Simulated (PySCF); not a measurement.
Constitutional and geometric isomers with formula CH7B2N. Isolated molecules, 0 K electronic values unless said otherwise. One relaxed conformer stands for each flexible species; it need not be the lowest. Strings in code marks are SMILES.

Method: PBE-D3(BJ)/def2-TZVP // B3LYP-D3(BJ)/def2-TZVP (PySCF). All candidates: neutral, multiplicity 1. Delta-SCF ions had no search for a lower state. Excitations are Tamm–Dancoff values on a coarser integration grid. The basis has no diffuse functions, so Rydberg states are missing or too high.

| Property | Value |
|---|---|
| LUMO | -2.70 eV |
| S1 excitation (TDA) | 3.30 eV |
| vertical ionisation energy (Delta-SCF) | 9.24 eV |

### Question
Say which member has these values.
A. `BCNB`
B. `BB(C)N`
C. `BC(B)N`
D. `BCBN`

### Answer
C, `BC(B)N`. The others give `BCBN`: -2.17 eV, 5.24 eV, 10.08 eV; `BCNB`: -2.68 eV, 4.00 eV, 9.83 eV; `BB(C)N`: -2.50 eV, 4.17 eV, 9.64 eV
